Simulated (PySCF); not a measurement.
Gas-phase reaction: AlHCl2 + AlH → 2 AlCl + H2

Energies from PySCF, thermal terms from the rigid-rotor harmonic-oscillator model, ideal gas at 1 bar. † marks an energy on the PBE0/def2-TZVP geometry and frequencies; other levels use their own. MP2 freezes the core. 6-31G* has spherical d functions here. All species are closed-shell singlets. B3LYP is the form with VWN-RPA correlation. AlHCl2: computed as isolated molecules; such fragments, hydroxides, amides, oligomers or adducts are transient or little studied in the gas. MP2 isn't extrapolated to the basis-set limit; its ΔH°(298 K) is 23.5 kJ in def2-SVP and 10.9 kJ in def2-TZVPP. The harmonic model lacks anharmonicity and excited electronic states, which grow with temperature; levels with a mode under 35 cm⁻¹ are left out.

ΔH° and ΔS° at 298 K: B3LYP/6-31G* -12 kJ, 110 J/K; BLYP/def2-TZVP† -21 kJ, 110 J/K; HF/6-31G* 17 kJ, 111 J/K; MP2/def2-TZVPP† 11 kJ, 110 J/K; PBE0/def2-SVP† 18 kJ, 110 J/K.

Task: With the heat capacities included, give log10 K (1 bar) at 500, 600, 1000, 1400, 1800 K from B3LYP/6-31G*, BLYP/def2-TZVP†, HF/6-31G*, MP2/def2-TZVPP†, PBE0/def2-SVP†.

Result: 
```csv
T (K),B3LYP/6-31G*,BLYP/def2-TZVP†,HF/6-31G*,MP2/def2-TZVPP†,PBE0/def2-SVP†
500,7.1,8.0,4.0,4.6,3.9
600,6.9,7.6,4.4,4.8,4.2
1000,6.5,6.9,5.0,5.2,4.8
1400,6.2,6.6,5.2,5.4,5.1
1800,6.1,6.3,5.3,5.4,5.2
```
